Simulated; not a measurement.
## CaSiS3 (built on the sites of a database entry of CaSnO3): from the cell to its phonons

Wanted: phonon frequencies of CaSiS3 (built on the sites of a database entry of CaSnO3) and what follows from them.

Program: an electronic-structure code. Level of theory: DFT LDA, scalar-relativistic, plane waves, PAW. Results are calculated unless marked as measured.

The structure was built from a prototype and need not be the compound's stable phase.

**1. The structure**

Symmetry: Pm-3m, No. 221, cubic system. The conventional cell has a = 3.938 Å, b = 3.938 Å, c = 3.938 Å, α = 90.00°, β = 90.00°, γ = 90.00°. Nearest to Ca lie 6 S at 1.97 Å and 8 Si at 3.41 Å. Nearest to Si lie 12 S at 2.78 Å and 8 Ca at 3.41 Å. S has 2 Ca at 1.97 Å nearest. Farther neighbours and most contacts between anions are not listed.

**2. Coarse relaxation**

The start is far from rest, so a relaxation with loose tolerances brings it close first.

input.yaml

```yaml
crystal:
  lattice:
    - [3.93843, 0.0, 0.0]
    - [0.0, 3.93843, 0.0]
    - [0.0, 0.0, 3.93843]
  atoms:
    - { symbol: Ca, position: [0.5, 0.5, 0.5] }
    - { symbol: Si, position: [0.0, 0.0, 0.0] }
    - { symbol: S, position: [0.0, 0.5, 0.5] }
    - { symbol: S, position: [0.5, 0.0, 0.5] }
    - { symbol: S, position: [0.5, 0.5, 0.0] }
kpoints:
  mp_grid: { grid: [6, 6, 6] }
hamiltonian:
  xc: lda
scf:
  occupations: { method: gaussian, width: 0.1 }
output:
  forces: true
  stress: true
  eigenvalues: true
relax:
  adjacent_minimum: "off"
  f_tol: 0.05
  max_steps: 80
  cell: { stress_tol: 0.5 }
```

Started as:

```sh
$ dft run input.yaml --threads 4 --pin off --max-ram 7168MiB --backend cpu --events-out ev --progress --plain --runs-dir out
```

Numbers of over 12 decimals in the logs are rounded to 6 here.

Output:

```text
The last accepted step is kept in <dir> (removed where the run ends without a failure and the disk answers)
Engine: dft, aarch64-unknown-linux-gnu
Pseudopotentials: kind: paw
Pseudopotential: Ca, paw, valence charge 10, recommended cutoff 420 eV (normal), Ca.paw
Pseudopotential: Si, paw, valence charge 4, recommended cutoff 420 eV (normal), Si.paw
[...]
F+E_penalty+E_count = -4987.78245807 eV   max|allowed force component| = 2.531e-29 eV/Å   (the final SCF, on the basis selected at the relaxed cell)
  cell:  # Å, volume = 123.1617 Å³
    - [4.975369, 0, 0]
    - [0, 4.975369, 0]
    - [0, 0, 4.975369]
  atoms:
    - { symbol: Ca, position: [0.5, 0.5, 0.5] }
    - { symbol: Si, position: [0, 0, 0] }
    - { symbol: S, position: [0, 0.5, 0.5] }
    - { symbol: S, position: [0.5, 0, 0.5] }
    - { symbol: S, position: [0.5, 0.5, 0] }
[key lines of the parts left out:]
SCF converged after 6 iterations
Free energy (F): -4987.782458 eV
Fermi energy:    3.858042 eV
P = ⅓ Tr σ = 0.3726 GPa (3.726 kbar)
```

Elapsed: 6 s, on 4 threads of Arm Neoverse V2, shared host; peak memory 0.41 GiB.

The steps of the relaxation:

| step | energy less that of the first step (eV) | largest force component (eV/Å) | pressure (GPa) | volume (Å³) |
| --- | --- | --- | --- | --- |
| 1 | 0.0000 | 0.0000 | 109.31 | 61.09 |
| 2 | -5.2191 | 0.0000 | 70.89 | 70.47 |
| 3 | -8.7938 | 0.0000 | 42.81 | 80.76 |
| 4 | -11.0687 | 0.0000 | 23.38 | 92.00 |
| 5 | -12.2929 | 0.0000 | 9.81 | 104.25 |
| 6 | -12.6800 | 0.0000 | 1.93 | 115.32 |
| 7 | -12.7001 | 0.0000 | -0.07 | 118.93 |
| 8* | -12.9670 | 0.0000 | 2.11 | 118.93 |
| 9 | -12.9989 | 0.0000 | 0.37 | 123.16 |
| 10* | -12.9992 | 0.0000 | 0.37 | 123.16 |

Relaxation steps marked * repeat the geometry before them on a plane-wave basis chosen anew for their cell, so energy and pressure can jump there.

Forces are held to the 48 operations that the run works with; a distortion that breaks them can't arise in this run.

| cell as run | before | after | change |
| --- | --- | --- | --- |
| a (Å) | 3.938 | 4.975 | +26.3 % |
| b (Å) | 3.938 | 4.975 | +26.3 % |
| c (Å) | 3.938 | 4.975 | +26.3 % |
| volume (Å³/atom) | 12.22 | 24.63 | +101.6 % |

The relaxed structure:

```
Ca Si S
1.0
     4.97537    0.00000    0.00000
     0.00000    4.97537    0.00000
     0.00000    0.00000    4.97537
Ca Si S
1 1 3
Cartesian
  2.4877 2.4877 2.4877
  0.0000 0.0000 0.0000
  0.0000 2.4877 2.4877
  2.4877 0.0000 2.4877
  2.4877 2.4877 0.0000
```

Numbers from this step:

| Item | Value |
| --- | --- |
| pressure | 0.3726 GPa |
| volume per atom | 24.63 Å³ |
| gap on the k-mesh | 0 eV |

In this step the volume went from 12.22 to 24.63 Å³/atom.

**3. Relaxation**

The cell and atoms are relaxed, since residual forces and stress would shift the frequencies.

input.yaml, as its differences from that of step 2:

```diff
@@ -2,5 +2,5 @@
   lattice:
-    - [3.93843, 0.0, 0.0]
-    - [0.0, 3.93843, 0.0]
-    - [0.0, 0.0, 3.93843]
+    - [4.975368541, 0.0, 0.0]
+    - [0.0, 4.975368541, 0.0]
+    - [0.0, 0.0, 4.975368541]
   atoms:
@@ -21,6 +21,10 @@
   eigenvalues: true
+  write_density: true
+  write_potential: true
+  elf: true
+  volumetric_format: npy
 relax:
   adjacent_minimum: "off"
-  f_tol: 0.05
+  f_tol: 0.005
   max_steps: 80
-  cell: { stress_tol: 0.5 }
+  cell: { stress_tol: 0.05 }
```

Output:

```text
[...]
Crystal: 5 atoms, lattice volume = 123.162 Å³
Basis set: ecut = 420 eV, 2469 PW (Γ)
Bands: 21, of which v1, the nominal top of the filled ones, is band 16 counted from 1 (15 counted from 0)
Symmetry: 48 space group operations
[...]
k-points: 20 of 216
[...]
SCF iter   1: F=—  HF=-4987.790972 eV  |F-HF|=—  |Δ(HF+E_count)|=         —  Δρ=5.13e-3  dr2=2.81e-2  ethr=1.77e-3  ⟨swp⟩=9.3  Hψ=2487  notcnv=0
[...]
SCF iter   6: F=-4987.782458 eV  HF=-4987.782458 eV  |F-HF|=5.83e-8  |Δ(HF+E_count)|=   1.12e-6  Δρ=6.28e-6  dr2=8.84e-8  ethr=3.13e-10  ⟨swp⟩=8.9  Hψ=3121  notcnv=0
SCF 1 converged in 6 iterations: F = -4987.782458 eV  dr2 = 8.84e-8
[...]
relax step   1: F+E_penalty+E_count = -4987.78245803 eV  Δ(F+E_penalty+E_count) = +0.000e0 eV  max|allowed force component| = 2.561e-29 eV/Å  Δτ_max = 0.0000 Å  P = +0.372 GPa  Ω = 123.162 Å³  (6 SCF iters, dr2 threshold 1.00e-7 eV, accepted)
Crystal: 5 atoms, lattice volume = 123.947 Å³
[...]
SCF iter   6: F=-4987.783522 eV  HF=-4987.783522 eV  |F-HF|=2.10e-10  |Δ(HF+E_count)|=   8.96e-9  Δρ=9.72e-7  dr2=1.10e-9  ethr=1.27e-10  ⟨swp⟩=5.9  Hψ=2335  notcnv=0
SCF 2 converged in 6 iterations: F = -4987.783522 eV  dr2 = 1.10e-9
relax step   2: F+E_penalty+E_count = -4987.78352186 eV  Δ(F+E_penalty+E_count) = -1.064e-3 eV  max|allowed force component| = 3.027e-30 eV/Å  Δτ_max = 0.0000 Å  P = +0.080 GPa  Ω = 123.947 Å³  energy of the carried Pulay correction = -4.307e-5 eV  (6 SCF iters, dr2 threshold 3.47e-7 eV, accepted)
Crystal: 5 atoms, lattice volume = 124.165 Å³
[...]
SCF iter   6: F=-4987.783565 eV  HF=-4987.783565 eV  |F-HF|=1.64e-11  |Δ(HF+E_count)|=  6.95e-10  Δρ=2.75e-7  dr2=8.45e-11  ethr=1.01e-11  ⟨swp⟩=4.9  Hψ=2137  notcnv=0
SCF 3 converged in 6 iterations: F = -4987.783565 eV  dr2 = 8.45e-11
relax step   3: F+E_penalty+E_count = -4987.78356515 eV  Δ(F+E_penalty+E_count) = -4.329e-5 eV  max|allowed force component| = 6.801e-30 eV/Å  Δτ_max = 0.0000 Å  P = +0.001 GPa  Ω = 124.165 Å³  energy of the carried Pulay correction = -5.497e-5 eV  (6 SCF iters, dr2 threshold 1.61e-8 eV, accepted)
[...]
SCF iter   1: F=—  HF=-4987.783620 eV  |F-HF|=—  |Δ(HF+E_count)|=         —  Δρ=4.25e-6  dr2=2.82e-9  ethr=1.35e-7  ⟨swp⟩=3.0  Hψ=3691  notcnv=0
eigensolver tolerance schedule: the retry pair's looser diagonalisation over-reported the residual by 15357.10 of it (diagonalisation noise at 2.03 of the residual, at the tolerance the schedule requests for it); recorded, not acted on — ethr = c·dr2/N_el stays at c = 1.0e-1
[...]
SCF iter   2: F=—  HF=-4987.783616 eV  |F-HF|=—  |Δ(HF+E_count)|=   3.78e-6  Δρ=2.12e-6  dr2=6.73e-10  ethr=8.81e-12  ⟨swp⟩=3.0  Hψ=951  notcnv=0
[...]
SCF iter   7: F=-4987.783616 eV  HF=-4987.783616 eV  |F-HF|=1.82e-12  |Δ(HF+E_count)|=    0.00e0  Δρ=1.06e-9  dr2=1.22e-15  ethr=1.00e-12  ⟨swp⟩=3.1  Hψ=1411  notcnv=0
SCF 4 converged in 7 iterations: F = -4987.783616 eV  dr2 = 1.22e-15
relax step   4: F+E_penalty+E_count = -4987.78361622 eV  Δ(F+E_penalty+E_count) = -5.106e-5 eV  max|allowed force component| = 1.478e-29 eV/Å  Δτ_max = 0.0000 Å  P = +0.001 GPa  Ω = 124.165 Å³  stress off target by 1.40e-3 GPa  SCF on the basis re-selected at this cell (its energy is not comparable with the rows above)  (7 SCF iters)
[...]
SCF converged after 7 iterations
Free energy (F): -4987.783616 eV
[...]
Internal energy: -4987.752989 eV  (E = F + TS)
E sigma→0 (E₀):  -4987.768302 eV
Entropy (-TS):   -0.030628 eV (-6.126 meV/atom)
Fermi energy:    3.775258 eV
[...]
--- Stress (GPa, compression-positive) ---
        0.001398       0.000000      -0.000000
        0.000000       0.001398      -0.000000
       -0.000000      -0.000000       0.001398
  P = ⅓ Tr σ = 0.0014 GPa (0.014 kbar)
--- Band table (eV; the first three rows and the last of 20) ---
  k-point 0: bands = [... 12 lower, 3.2333, 3.2333, 3.9804, 3.9804, 3.9804, 6.0543, 6.0543, 6.0543, ... 1 higher]
  k-point 1: bands = [... 12 lower, 3.0561, 3.1018, 3.5683, 3.9129, 3.9129, 5.5974, 5.8751, 5.8751, ... 1 higher]
  k-point 2: bands = [... 12 lower, 2.5603, 2.8655, 3.0016, 3.9322, 3.9322, 4.7434, 5.5293, 5.5293, ... 1 higher]
  k-point 19: bands = [... 12 lower, 2.3720, 2.3720, 4.3323, 4.3323, 4.3323, 6.0016, 6.0016, 6.0016, ... 1 higher]
--- Relaxed structure (3 steps of the walk, 3 accepted, 1 SCFs on fresh bases) ---
[...]
cell:  # Å, volume = 124.1653 Å³
    - [4.988846, 0.0, 0]
    - [0, 4.988846, 0.0]
    - [0, 0.0, 4.988846]
  atoms:
    - { symbol: Ca, position: [0.5, 0.5, 0.5] }
    - { symbol: Si, position: [0, 0, 0] }
    - { symbol: S, position: [0, 0.5, 0.5] }
    - { symbol: S, position: [0.5, 0, 0.5] }
    - { symbol: S, position: [0.5, 0.5, 0] }
```

Wall time 3.5 s (4 threads); peak memory 0.42 GiB; 12 s of CPU time.

Step by step:

| step | energy less that of the first step (eV) | largest force component (eV/Å) | pressure (GPa) | volume (Å³) |
| --- | --- | --- | --- | --- |
| 1 | 0.0000 | 0.0000 | 0.37 | 123.16 |
| 2 | -0.0011 | 0.0000 | 0.08 | 123.95 |
| 3 | -0.0011 | 0.0000 | 0.00 | 124.17 |
| 4* | -0.0012 | 0.0000 | 0.00 | 124.17 |

Relaxation steps marked * repeat the geometry before them on a plane-wave basis chosen anew for their cell, so energy and pressure can jump there.

Forces are held to the 48 operations that the run works with; a distortion that breaks them can't arise in this run.

| conventional cell, symmetrised | before | after | change |
| --- | --- | --- | --- |
| a (Å) | 4.975 | 4.989 | +0.3 % |
| b (Å) | 4.975 | 4.989 | +0.3 % |
| c (Å) | 4.975 | 4.989 | +0.3 % |
| volume (Å³/atom) | 24.63 | 24.83 | +0.8 % |

Final coordinates:

```xyz
5
Lattice="4.9888 0.0000 0.0000 0.0000 4.9888 0.0000 0.0000 0.0000 4.9888" Properties=species:S:1:pos:R:3 pbc="T T T"
Ca    2.4944    2.4944    2.4944
Si    0.0000    0.0000    0.0000
S     0.0000    2.4944    2.4944
S     2.4944    0.0000    2.4944
S     2.4944    2.4944    0.0000
```

Numbers from this step:

| Item | Value |
| --- | --- |
| pressure | 0.001398 GPa |
| volume per atom | 24.83 Å³ |

Electrostatic potential energy in the ac plane at fractional y = 0.500, with atoms of Ca and S within 0.2 Å of it. With pseudopotentials it is smooth inside the atoms' cores, unlike the true potential.

Values in eV, 14 rows by 14 columns, each cell a mean:
```
  9   9   9   8   1 -23 -33 -30 -33 -10   5   9   9   9
  9   9   9   8   5  -6 -21 -25 -16   1   7   9   9   9
  9   9   9   9   7   4  -1  -2   1   5   8   9   9   9
  4   6   8   8   7   4   1   0   2   5   7   8   7   5
-14  -5   3   6   4  -3 -12 -15  -9   1   5   5   1 -10
-34 -27  -6   3  -1 -19 -37 -41 -31  -9   2   1 -16 -33
-25 -32 -14   1  -4 -29 -42 -42 -41 -15   0  -2 -25 -30
-30 -31 -11   2  -2 -25 -41 -42 -37 -12   1  -1 -21 -33
-27 -16   0   5   2 -10 -25 -29 -19  -3   4   4  -6 -23
  0   3   6   7   6   2  -2  -4  -1   4   7   7   5   1
  8   8   9   8   7   5   2   1   3   6   8   9   8   8
  9   9   9   9   6   0 -11 -14  -6   3   8   9   9   9
  9   9   9   8   3 -16 -31 -32 -27  -5   6   9   9   9
  9   9   9   8   0 -27 -30 -25 -34 -14   4   9   9   9
```
Columns run along a (5.0 Å; values clipped at the 3rd and 97th percentile), rows up along c (5.0 Å). Atoms in or near the plane, at fractional coordinates: Ca at (0.50, 0.50), S at (0.00, 0.50), S at (0.50, 0.00).

ELF in the ac plane at fractional y = 0.500, with atoms of Ca and S within 0.2 Å of it. It is the smooth field of the valence electrons, not physical close to the nuclei.

Values, 14 rows by 14 columns, each cell a mean:
```
0.03 0.04 0.17 0.51 0.78 0.80 0.50 0.35 0.67 0.83 0.69 0.34 0.09 0.03
0.10 0.08 0.11 0.34 0.71 0.86 0.86 0.85 0.87 0.82 0.55 0.21 0.08 0.09
0.38 0.29 0.16 0.16 0.41 0.66 0.75 0.76 0.72 0.57 0.27 0.14 0.21 0.34
0.71 0.65 0.44 0.17 0.10 0.17 0.24 0.26 0.21 0.14 0.10 0.27 0.55 0.69
0.82 0.83 0.75 0.36 0.07 0.27 0.56 0.62 0.46 0.13 0.14 0.57 0.82 0.83
0.50 0.79 0.86 0.50 0.19 0.70 0.84 0.84 0.82 0.46 0.21 0.72 0.87 0.67
0.08 0.64 0.88 0.54 0.29 0.81 0.82 0.78 0.84 0.62 0.26 0.76 0.85 0.35
0.26 0.72 0.87 0.52 0.25 0.77 0.84 0.82 0.84 0.56 0.24 0.75 0.86 0.50
0.75 0.84 0.82 0.44 0.11 0.50 0.77 0.81 0.70 0.27 0.17 0.66 0.86 0.80
0.79 0.76 0.61 0.24 0.06 0.11 0.25 0.29 0.19 0.07 0.10 0.41 0.71 0.78
0.54 0.45 0.25 0.13 0.24 0.44 0.52 0.54 0.50 0.36 0.17 0.16 0.34 0.51
0.19 0.14 0.11 0.25 0.61 0.82 0.87 0.88 0.86 0.75 0.44 0.16 0.11 0.17
0.04 0.05 0.14 0.45 0.76 0.84 0.72 0.64 0.79 0.83 0.65 0.29 0.08 0.04
0.02 0.04 0.19 0.54 0.79 0.75 0.26 0.08 0.50 0.82 0.71 0.38 0.10 0.03
```
Columns run along a (5.0 Å), rows up along c (5.0 Å). Atoms in or near the plane, at fractional coordinates: Ca at (0.50, 0.50), S at (0.00, 0.50), S at (0.50, 0.00).

Valence density in the ac plane at fractional y = 0.500, with atoms of Ca and S within 0.2 Å of it. It is the smooth field of the valence electrons, not physical close to the nuclei.

Ten steps, logarithmic in the rise over the least value, from '0' (0.0 e/Å³) to '9' (6.3 e/Å³), each cell a mean:
```
00024555653100
00013566542100
11112345432111
33211234321223
55422466532345
56533689853456
46544799964565
56544799863465
65433577642355
44321344321234
22112344321112
00113455542100
00024566653100
00024654553100
```
Columns run along a (5.0 Å), rows up along c (5.0 Å). Atoms in or near the plane, at fractional coordinates: Ca at (0.50, 0.50), S at (0.00, 0.50), S at (0.50, 0.00).

In this step the volume went from 24.63 to 24.83 Å³/atom.

**4. Relaxing to small forces for the phonons**

Phonons need a cell at rest on their own settings, so the relaxation is repeated with tight tolerances on forces and stress on the k mesh and occupations of the first response run.

input.yaml

```yaml
crystal:
  lattice:
    - [4.9888460449, 0.0, 0.0]
    - [0.0, 4.9888460449, 0.0]
    - [0.0, 0.0, 4.9888460449]
  atoms:
    - { symbol: Ca, position: [0.5, 0.5, 0.5] }
    - { symbol: Si, position: [0.0, 0.0, 0.0] }
    - { symbol: S, position: [0.0, 0.5, 0.5] }
    - { symbol: S, position: [0.5, 0.0, 0.5] }
    - { symbol: S, position: [0.5, 0.5, 0.0] }
kpoints:
  mp_grid: { grid: [6, 6, 6] }
hamiltonian:
  xc: lda
scf:
  occupations: { method: methfessel_paxton, width: 0.15 }
output:
  forces: true
  stress: true
  eigenvalues: true
relax:
  adjacent_minimum: "off"
  f_tol: 0.001
  max_steps: 60
  cell: { stress_tol: 0.01 }
```

Output:

```text
[...]
Crystal: 5 atoms, lattice volume = 124.165 Å³
Basis set: ecut = 420 eV, 2469 PW (Γ)
Bands: 21, of which v1, the nominal top of the filled ones, is band 16 counted from 1 (15 counted from 0)
Symmetry: 48 space group operations
[...]
k-points: 20 of 216
[...]
--- Relaxed structure (1 steps of the walk, 1 accepted, 1 SCFs on fresh bases) ---
[...]
cell:  # Å, volume = 124.1653 Å³
    - [4.9888460449, 0.0, 0.0]
    - [0.0, 4.9888460449, 0.0]
    - [0.0, 0.0, 4.9888460449]
  atoms:
    - { symbol: Ca, position: [0.5, 0.5, 0.5] }
    - { symbol: Si, position: [0.0, 0.0, 0.0] }
    - { symbol: S, position: [0.0, 0.5, 0.5] }
    - { symbol: S, position: [0.5, 0.0, 0.5] }
    - { symbol: S, position: [0.5, 0.5, 0.0] }
[key lines of the parts left out:]
SCF converged after 6 iterations
Free energy (F): -4987.769741 eV
Fermi energy:    3.777398 eV
P = ⅓ Tr σ = -0.0098 GPa (-0.098 kbar)
```

Run time: 1.9 s. Hardware: 4 threads; peak memory 0.41 GiB.

Little changed from the start: no atom moved by 0.005 Å and no cell edge by 0.1 %.

Numbers from this step:

```
pressure : -0.009807 GPa
```

The forces vanish by symmetry and the pressure is -0.010 GPa, within the tolerances set. The cell now holds 24.83 Å³/atom.

**5. Linear response at the zone centre**

The zone centre comes first: it holds the modes that light can see, as far as symmetry allows. No field response is asked, since the mesh shows no gap.

input.yaml, as its differences from that of step 4:

```diff
@@ -18,9 +18,4 @@
 output:
-  forces: true
-  stress: true
   eigenvalues: true
-relax:
-  adjacent_minimum: "off"
-  f_tol: 0.001
-  max_steps: 60
-  cell: { stress_tol: 0.01 }
+phonons:
+  method: dfpt
```

Output:

```text
zone centre: on kpoints.mp_grid the ground state, and the responses unless they are solved on pairs of k-points, stand on 64 of the mesh's 216 k-points, reduced under 8 symmetry operations, with k and −k counted as one. Each operation leaves every solved displacement unchanged or reverses it
[...]
Crystal: 5 atoms, lattice volume = 124.165 Å³
Basis set: ecut = 420 eV, 2469 PW (Γ), exchange–correlation on 72×72×72 points (8 copies of the dense FFT grid, shifted against one another)
Bands: 21, of which v1, the nominal top of the filled ones, is band 16 counted from 1 (15 counted from 0)
Symmetry: 48 space group operations
k-points: 64 of 216 (irreducible under 8 space group operations)
[...]
SCF iter   1: F=—  HF=-4987.778765 eV  |F-HF|=—  |Δ(HF+E_count)|=         —  Δρ=5.22e-3  dr2=2.93e-2  ethr=1.77e-3  ⟨swp⟩=9.2  Hψ=8061  notcnv=0
[...]
SCF iter  10: F=-4987.769748 eV  HF=-4987.769748 eV  |F-HF|=0.00e0  |Δ(HF+E_count)|=  3.64e-12  S|Δr|=    0.00e0  Δρ=1.62e-8  dr2=2.61e-13  ethr=1.00e-12  ⟨swp⟩=5.1  Hψ=5475  notcnv=0
SCF 1 converged in 10 iterations: F = -4987.769748 eV  dr2 = 2.61e-13
[...]
DFPT response loops at Γ: preconditioner auto → Kerker (q_TF=auto, 2.176 Å⁻¹) (partly filled bands, converged f_vac=0.000); β = 1.00, the filter's whole step (`scf.mixing.beta` (0.50) is not read by the response loops under this deck's `scf.mixing.preconditioner`; to damp them name `kerker` or `kerker_dos`, under which they read `scf.mixing.beta`, and type it under 1.00, their step now; both keys bind the ground state too); Broyden in place of MSR1
SCF converged after 10 iterations
[...]
Free energy (F): -4987.769748 eV
[...]
Internal energy: -4987.765004 eV  (E = F + TS)
E sigma→0 (E₀):  -4987.768562 eV
Entropy (-TS):   -0.004744 eV (-0.949 meV/atom)
Fermi energy:    3.777398 eV
[...]
--- Band table (eV; the first three rows and the last of 64) ---
  k-point 0: bands = [... 12 lower, 3.2318, 3.2318, 3.9817, 3.9817, 3.9817, 6.0537, 6.0537, 6.0537, ... 1 higher]
  k-point 1: bands = [... 12 lower, 3.0549, 3.1003, 3.5695, 3.9141, 3.9141, 5.5968, 5.8745, 5.8745, ... 1 higher]
  k-point 2: bands = [... 12 lower, 2.5597, 2.8640, 3.0016, 3.9330, 3.9330, 4.7429, 5.5287, 5.5287, ... 1 higher]
  k-point 63: bands = [... 12 lower, 2.3746, 2.3746, 4.3307, 4.3307, 4.3307, 6.0013, 6.0013, 6.0013, ... 1 higher]
--- Phonons (Γ-DFPT): 4 representative perturbations + reference, on 64 of 216 k-points (Σ response iterations 12) ---
  k mesh reduced under 8 symmetry operations, with k and −k counted as one. Each operation leaves every solved displacement unchanged or reverses it
  ASR residual: 1.146e-5 → 0.000e0 eV/Å²; symmetrization residual: 9.416e-7 eV/Å²
  ASR residual per site (eV/Å²): 1.15e-5 2.51e-6 6.23e-6 6.23e-6 6.23e-6
  Γ frequencies (cm⁻¹): -238.82 -238.82 -238.82 -146.87 -146.87 -146.87 -93.92 -93.92 -93.92 0.00 0.00 0.00 475.75 475.75 475.75
  non-analytic LO–TO correction: not included (Born effective charges unavailable; polar crystals: no LO–TO splitting at Γ)
```

The job ended after 17 s (4 threads; peak memory 0.87 GiB).

Numbers from this step:

```yaml
sum_rule_residual_before_enforcement: 1.15e-5 eV/Å²
point_group: m-3m
highest_optical_mode_at_the_zone_centre_no_lo_to_term: 475.8 cm⁻¹
lowest_optical_zone_centre_mode: -238.8 cm⁻¹
```

Patterns of degenerate modes are one choice out of their space. The modes at Γ (shares of kinetic energy by element, %) (negative means imaginary):

| mode | frequency (cm⁻¹) | symmetry | Ca % | Si % | S % |
| --- | --- | --- | --- | --- | --- |
| 1 | -238.8 | T1u | 0 | 68 | 32 |
| 2 | -238.8 | T1u | 0 | 68 | 32 |
| 3 | -238.8 | T1u | 0 | 68 | 32 |
| 4 | -146.9 | T2u | 0 | 0 | 100 |
| 5 | -146.9 | T2u | 0 | 0 | 100 |
| 6 | -146.9 | T2u | 0 | 0 | 100 |
| 7 | -93.9 | T1u | 34 | 15 | 51 |
| 8 | -93.9 | T1u | 34 | 15 | 51 |
| 9 | -93.9 | T1u | 34 | 15 | 51 |
| 10 | 0.0 | acoustic | 24 | 17 | 59 |
| 11 | 0.0 | acoustic | 24 | 17 | 59 |
| 12 | 0.0 | acoustic | 24 | 17 | 59 |
| 13 | 475.8 | T1u | 41 | 0 | 59 |
| 14 | 475.8 | T1u | 41 | 0 | 59 |
| 15 | 475.8 | T1u | 41 | 0 | 59 |

Displacements in mode 3 (-238.8 cm⁻¹), the largest set to 1:
```
Ca1  0.00  0.00  0.02
Si2 -0.02  0.03  1.00
S3   0.00 -0.01 -0.45
S4   0.01  0.00 -0.45
S5   0.01 -0.01  0.00
```

Displacements in mode 13 (475.8 cm⁻¹), the largest set to 1:
```
Ca1  0.00  0.00 -0.75
Si2  0.00  0.00 -0.01
S3   0.00  0.00 -0.03
S4   0.00  0.00 -0.03
S5   0.00  0.00  1.00
```

Before it was imposed, the acoustic sum rule was missed by 1.1e-5 eV/Å². Small misses are needed for a sound result but don't prove that mesh and cutoff are converged. The lowest optical mode is imaginary, 238.8i cm⁻¹, so the energy falls along it.

[end of part 1 of 2]

[Logs are printed without paths, hosts, clocks, repeated set-up lines and the standing remarks that a program may print on its own settings, such as how far it seeks lower states.]

[Hosts, paths, dates, database ids (printed as entryN), source tags and the programs' standing remarks are cut or masked in the printed files.]
